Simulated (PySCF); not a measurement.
Gas-phase reaction: 4 SiH₂ + 3 C₄H₈ (trans-2-butene) ⇌ 4 CH₃SiH₂ + 2 C₄H₆ (butadiene)

Method: PySCF energies (xtb for GFN2) plus ideal-gas RRHO corrections (1 bar). † marks an energy on the PBE0/def2-TZVP geometry and frequencies; other levels use their own. CCSD(T) freezes the core. 6-31G* has spherical d functions here. Open shells (unrestricted): CH₃SiH₂ (multiplicity 2); the rest are closed-shell singlets. GFN2 has no spin-polarisation term. B3LYP is the form with VWN-RPA correlation. CH₃SiH₂: computed as isolated molecules; such fragments, hydroxides, amides, oligomers or adducts are transient or little studied in the gas. CCSD(T) isn't extrapolated to the basis-set limit.

```csv
level,"ΔH°(298 K), kJ"
B3LYP/6-31G*,-219
CCSD(T)/def2-SVP†,(withheld)
GFN2-xTB,84
PBE/def2-TZVP†,-304
PBE0/def2-SVP†,-285
LDA/def2-TZVP†,(withheld)
ωB97X-V/def2-TZVP†,(withheld)
```

Task: What belongs in the gaps?

Result: 
- CCSD(T)/def2-SVP†, ΔH°(298 K), kJ: -195
- LDA/def2-TZVP†, ΔH°(298 K), kJ: -291
- ωB97X-V/def2-TZVP†, ΔH°(298 K), kJ: -256
